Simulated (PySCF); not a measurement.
Gas-phase reaction: GaH3 + 2 Cl → GaHCl2 + H2

Method: PySCF energies plus ideal-gas RRHO corrections (1 bar). † marks an energy on the PBE0/def2-TZVP geometry and frequencies; other levels use their own. 6-31G* has spherical d functions here. Open shells (unrestricted): Cl (multiplicity 2, electronic degeneracy 6); the rest are closed-shell singlets. Spin-orbit splitting is ignored; it lowers the true energy and changes the entropy of Cl. B3LYP is the form with VWN-RPA correlation. Ga: all electrons, no relativistic terms. GaH3, GaHCl2: computed as isolated molecules; such fragments, hydroxides, amides, oligomers or adducts are transient or little studied in the gas. The harmonic model lacks anharmonicity and excited electronic states, which grow with temperature; levels with a mode under 35 cm⁻¹ are left out.

```json
[
 {"level": "B3LYP/6-31G*", "ΔE electronic, kJ": "-608", "ΔH°(298 K), kJ": "-605", "ΔS°(298 K), J/K": "-123", "ΔG°(600 K), kJ": "-532"},
 {"level": "PBE/def2-SVP", "ΔE electronic, kJ": "-658", "ΔH°(298 K), kJ": "-656", "ΔS°(298 K), J/K": "-123", "ΔG°(600 K), kJ": "-583"},
 {"level": "PBE0/def2-SVP†", "ΔE electronic, kJ": "-641", "ΔH°(298 K), kJ": "-639", "ΔS°(298 K), J/K": "-124", "ΔG°(600 K), kJ": "-565"},
 {"level": "PBE0/def2-TZVP", "ΔE electronic, kJ": "-648", "ΔH°(298 K), kJ": "-646", "ΔS°(298 K), J/K": "-124", "ΔG°(600 K), kJ": "-572"},
 {"level": "LDA/def2-TZVP†", "ΔE electronic, kJ": "-734", "ΔH°(298 K), kJ": "-732", "ΔS°(298 K), J/K": "-124", "ΔG°(600 K), kJ": "-658"}
]
```
ΔH° is lowest at LDA/def2-TZVP† and highest at B3LYP/6-31G*. No reference value is set beside these.
